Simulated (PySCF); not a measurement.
Gas-phase reaction: SnCl3 → SnCl2 + Cl

Computed with PySCF and rigid-rotor harmonic-oscillator thermochemistry at 1 bar. † marks an energy on the PBE0/def2-TZVP geometry and frequencies; other levels use their own. MP2 and CCSD(T) freeze the core. Open shells (unrestricted): SnCl3 (multiplicity 2), Cl (multiplicity 2, electronic degeneracy 6); the rest are closed-shell singlets. Spin-orbit splitting is ignored; it lowers the true energy and changes the entropy of Cl. B3LYP is the form with VWN-RPA correlation. Sn: scalar-relativistic def2 core potential, no spin-orbit coupling. SnCl3: computed as isolated molecules; such fragments, hydroxides, amides, oligomers or adducts are transient or little studied in the gas. MP2 isn't extrapolated to the basis-set limit; its ΔH°(298 K) is 178.4 kJ in def2-SVP and 176.8 kJ in def2-TZVPP. CCSD(T) isn't extrapolated to the basis-set limit. The harmonic model lacks anharmonicity and excited electronic states, which grow with temperature; levels with a mode under 35 cm⁻¹ are left out. Soft modes under 120 cm⁻¹ make the harmonic entropy rough for SnCl3, SnCl2.

| level | ΔE electronic, kJ | ΔH°(298 K), kJ | ΔS°(298 K), J/K | ΔG°(1600 K), kJ |
|---|---|---|---|---|
| B3LYP/def2-TZVP† | 161 | 159 | 123 | -33 |
| CCSD(T)/def2-SVP† | 161 | 159 | 123 | -33 |
| MP2/def2-SVP† | 180 | 178 | 123 | -14 |
| PBE/def2-SVP | 191 | 190 | 120 | 2 |
| PBE0/def2-QZVP† | 187 | 185 | 123 | -7 |
| PBE0/def2-SVP† | 183 | 181 | 123 | -11 |
| PBE0/def2-TZVP | 187 | 185 | 123 | -7 |
| r2SCAN/def2-TZVP† | 199 | 197 | 123 | 5 |
| ωB97X-V/def2-TZVP† | 186 | 184 | 123 | -8 |
ΔH° is lowest at CCSD(T)/def2-SVP† and highest at r2SCAN/def2-TZVP†. No reference value is set beside these.
